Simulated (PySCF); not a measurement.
C₂H₆Ge (SMILES [CH3][Ge][CH3]), singlet, geometry from GFN2-xTB; PBE/cc-pVDZ, polarisability run with PySCF.

Input for PySCF:
```python
from pyscf import gto, scf, dft
from pyscf.prop import polarizability

mol = gto.M(
    atom='''
Ge    0.097775   -0.039805    0.519355
C     0.479801    1.414784   -0.849741
H    -0.456113    1.820344   -1.233720
H     1.035451    1.015806   -1.697481
H     1.052571    2.242458   -0.432725
C    -0.793600   -1.287033   -0.817083
H    -0.071476   -1.605559   -1.568704
H    -1.606898   -0.783166   -1.337906
H    -1.199531   -2.182630   -0.347892
''',
    basis='cc-pvdz',
    charge=0,
    spin=0,
    verbose=3,
)

mf = dft.RKS(mol)
mf.xc = 'pbe'
mf.kernel()
alpha = mf.Polarizability().polarizability()[2, 2]
print('alpha_zz =', alpha)
```

The log (banner, timings and long lists left out):

```
site-packages/pyscf/prop/efg/rhf.py:45: UserWarning: Module EFG is under testing
  warnings.warn('Module EFG is under testing')
site-packages/pyscf/prop/efg/dhf.py:30: UserWarning: Module EFG is under testing
  warnings.warn('Module EFG is under testing')
site-packages/pyscf/prop/zfs/uhf.py:40: UserWarning: Module ZFS is under testing
  warnings.warn('Module ZFS is under testing')
site-packages/pyscf/prop/gtensor/uhf.py:43: UserWarning: Module g-tensor is under testing
  warnings.warn('Module g-tensor is under testing')
site-packages/pyscf/prop/gtensor/uks.py:41: UserWarning: Module g-tensor is under testing
  warnings.warn('Module g-tensor is under testing')
site-packages/pyscf/prop/hfc/uks.py:35: UserWarning: Module HFC is under testing
  warnings.warn('Module HFC is under testing')
site-packages/pyscf/prop/magnetizability/rhf.py:39: UserWarning: Module magnetizability is under testing
  warnings.warn('Module magnetizability is under testing')
site-packages/pyscf/prop/magnetizability/uhf.py:37: UserWarning: Module magnetizability is under testing
  warnings.warn('Module magnetizability is under testing')
site-packages/pyscf/prop/magnetizability/rks.py:37: UserWarning: Module magnetizability is under testing
  warnings.warn('Module magnetizability is under testing')
site-packages/pyscf/prop/magnetizability/uks.py:39: UserWarning: Module magnetizability is under testing
  warnings.warn('Module magnetizability is under testing')
site-packages/pyscf/prop/polarizability/uhf.py:34: UserWarning: Module polarizability is under testing
  warnings.warn('Module polarizability is under testing')
site-packages/pyscf/prop/polarizability/rks.py:29: UserWarning: Module polarizability is under testing
  warnings.warn('Module polarizability is under testing')
site-packages/pyscf/prop/polarizability/uks.py:29: UserWarning: Module polarizability is under testing
  warnings.warn('Module polarizability is under testing')
converged SCF energy = -2156.32300210901
alpha_zz = 56.16752732318634
```
